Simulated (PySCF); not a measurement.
Gas-phase reaction: Al + 3 C3H6 (propylene) ⇌ Al(CH3)3 + 3 C2H3 (vinyl)

Energies from PySCF, thermal terms from the rigid-rotor harmonic-oscillator model, ideal gas at 1 bar. † marks an energy on the PBE0/def2-TZVP geometry and frequencies; other levels use their own. 6-31G* has spherical d functions here. Open shells (unrestricted): Al (multiplicity 2), C2H3 (vinyl) (multiplicity 2); the rest are closed-shell singlets. Spin-orbit splitting is ignored; it lowers the true energy and changes the entropy of Al. B3LYP is the form with VWN-RPA correlation.

```json
[
 {"level": "B3LYP/6-31G*", "ΔH°(298 K), kJ": "468"},
 {"level": "B3LYP/def2-TZVP†", "ΔH°(298 K), kJ": "418"},
 {"level": "BLYP/def2-TZVP†", "ΔH°(298 K), kJ": "?"},
 {"level": "M06-2X/def2-TZVP†", "ΔH°(298 K), kJ": "?"},
 {"level": "PBE/def2-SVP", "ΔH°(298 K), kJ": "456"},
 {"level": "PBE/def2-TZVP†", "ΔH°(298 K), kJ": "429"},
 {"level": "PBE0/def2-QZVP†", "ΔH°(298 K), kJ": "426"},
 {"level": "PBE0/def2-SVP†", "ΔH°(298 K), kJ": "?"},
 {"level": "r2SCAN/def2-TZVP†", "ΔH°(298 K), kJ": "372"},
 {"level": "ωB97M-V/def2-TZVP†", "ΔH°(298 K), kJ": "435"},
 {"level": "ωB97X-V/def2-TZVP†", "ΔH°(298 K), kJ": "?"}
]
```

Problem. Fill in the missing entries.

Solution. 
- BLYP/def2-TZVP†, ΔH°(298 K), kJ: 408
- M06-2X/def2-TZVP†, ΔH°(298 K), kJ: 423
- PBE0/def2-SVP†, ΔH°(298 K), kJ: 453
- ωB97X-V/def2-TZVP†, ΔH°(298 K), kJ: 435
